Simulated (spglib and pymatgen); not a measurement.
A powder of Li2Pd is hexagonal.

Simulated powder pattern, Cu Kα, λ = 1.54184 Å (kinematic, ideal powder, no thermal factors, no anomalous dispersion; the 18 strongest lines at most, above 1 %, up to 2θ = 90°):

```csv
2θ (°),I/Imax (%)
24.44,100
33.44,13
41.85,56
43.02,28
50.10,13
55.56,17
61.58,17
68.12,10
70.25,2.0
75.62,7.4
78.05,16
78.85,4.4
86.04,7.1
88.40,4.7
```

**Question.** What lattice and cell parameters give these lines?

**Answer.** Centring P, a = 4.2051 Å, b = 4.2051 Å, c = 2.6799 Å, α = 90.00°, β = 90.00°, γ = 120.00°. Lines: 24.44° (1 0 -1 0), 33.44° (0001), 41.85° (1 0 -1 1), 43.02° (1 1 -2 0), 50.10° (2 0 -2 0), 55.56° (1 1 -2 1), 61.58° (2 0 -2 1), 68.12° (2 1 -3 0), 70.25° (0002), 75.62° (1 0 -1 2), 78.05° (2 1 -3 1), 78.85° (3 0 -3 0), 86.04° (1 1 -2 2), 88.40° (3 0 -3 1). The structure behind the pattern has space group P6/mmm (No. 191); the lines alone need not fix it.

Structure: Materials Project mp-728, relaxed with DFT. Analysis: spglib and pymatgen, 0.01 Å.
